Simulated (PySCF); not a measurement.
Gas-phase reaction: H₂CSiH₂ + SiH₄ = CH₃ + Si₂H₅

Method: PySCF energies (xtb for GFN2) plus ideal-gas RRHO corrections (1 bar). † marks an energy on the PBE0/def2-TZVP geometry and frequencies; other levels use their own. CCSD(T) freezes the core. 6-31G* has spherical d functions here. Open shells (unrestricted): CH₃ (multiplicity 2), Si₂H₅ (multiplicity 2); the rest are closed-shell singlets. GFN2 has no spin-polarisation term. B3LYP is the form with VWN-RPA correlation. H₂CSiH₂, Si₂H₅: computed as isolated molecules; such fragments, hydroxides, amides, oligomers or adducts are transient or little studied in the gas. CCSD(T) isn't extrapolated to the basis-set limit; its ΔH°(298 K) is 140.9 kJ in def2-SVP and 146.4 kJ in def2-TZVPP. The harmonic model lacks anharmonicity and excited electronic states, which grow with temperature; levels with a mode under 35 cm⁻¹ are left out. Internal rotation in Si₂H₅ is treated as a harmonic vibration of one conformer, which makes the entropy rough.

```csv
level,"ΔE electronic, kJ","ΔH°(298 K), kJ","ΔS°(298 K), J/K","ΔG°(600 K), kJ"
B3LYP/6-31G*,134,132,37,108
BLYP/def2-TZVP†,152,150,37,126
CCSD(T)/def2-TZVPP†,148,146,37,123
GFN2-xTB,258,258,35,236
M06-2X/def2-TZVP†,144,142,37,119
PBE0/def2-SVP†,120,118,37,94
PBE0/def2-TZVP,121,119,37,95
```
ΔH° is lowest at PBE0/def2-SVP† and highest at GFN2-xTB. No reference value is set beside these.
